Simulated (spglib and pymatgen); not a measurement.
Space group Amm2 (No. 38); a = 4.1034 Å, b = 4.1329 Å, c = 17.1681 Å, α = β = γ = 90.00°

```tsv
atom	site	symmetry	x	y	z
Nd	2a	mm2	0.0000	0.0000	0.1024
Nd	2b	mm2	0.5000	0.5000	0.3975
Si	2b	mm2	0.5000	0.5000	0.0337
Si	2a	mm2	0.0000	0.0000	0.3248
Si	2b	mm2	0.5000	0.5000	0.1759
Cu	2a	mm2	0.0000	0.0000	0.4655
Rh	2a	mm2	0.0000	0.0000	0.7502
Rh	2b	mm2	0.5000	0.5000	0.7500
```

Q: Expand the sites to the full conventional cell.

A: 16 atoms, in fractional coordinates:

```
atom       x       y       z
----  ------  ------  ------
Nd    0.0000  0.0000  0.1024
Nd    0.0000  0.5000  0.6024
Nd    0.5000  0.0000  0.8975
Nd    0.5000  0.5000  0.3975
Si    0.5000  0.0000  0.5337
Si    0.5000  0.5000  0.0337
Si    0.0000  0.0000  0.3248
Si    0.0000  0.5000  0.8248
Si    0.5000  0.0000  0.6759
Si    0.5000  0.5000  0.1759
Cu    0.0000  0.0000  0.4655
Cu    0.0000  0.5000  0.9655
Rh    0.0000  0.0000  0.7502
Rh    0.0000  0.5000  0.2502
Rh    0.5000  0.0000  0.2500
Rh    0.5000  0.5000  0.7500
```

Structure: Materials Project mp-1220386, relaxed with DFT. Analysis: spglib and pymatgen, 0.01 Å.
